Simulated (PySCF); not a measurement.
Gas-phase reaction: 3 SiH + 4 C2H6 = 3 (CH3)2SiH2 + C2H3 (vinyl)

Computed with PySCF (xtb for GFN2) and rigid-rotor harmonic-oscillator thermochemistry at 1 bar. † marks an energy on the PBE0/def2-TZVP geometry and frequencies; other levels use their own. 6-31G* has spherical d functions here. Open shells (unrestricted): SiH (multiplicity 2), C2H3 (vinyl) (multiplicity 2); the rest are closed-shell singlets. GFN2 has no spin-polarisation term. Spin-orbit splitting is ignored; it lowers the true energy and changes the entropy of SiH. B3LYP is the form with VWN-RPA correlation.

| level | ΔH°(298 K), kJ |
|---|---|
| B3LYP/6-31G* | -620 |
| B3LYP/def2-TZVP† | (withheld) |
| BLYP/def2-TZVP† | (withheld) |
| GFN2-xTB | -556 |
| PBE/def2-TZVP† | -721 |
| PBE0/def2-QZVP† | -735 |
| r2SCAN/def2-TZVP† | (withheld) |
| LDA/def2-TZVP† | -829 |
| ωB97M-V/def2-TZVP† | (withheld) |
| ωB97X-V/def2-TZVP† | -768 |

Q: What belongs in the gaps?

A: 
- B3LYP/def2-TZVP†, ΔH°(298 K), kJ: -690
- BLYP/def2-TZVP†, ΔH°(298 K), kJ: -663
- r2SCAN/def2-TZVP†, ΔH°(298 K), kJ: -794
- ωB97M-V/def2-TZVP†, ΔH°(298 K), kJ: -752
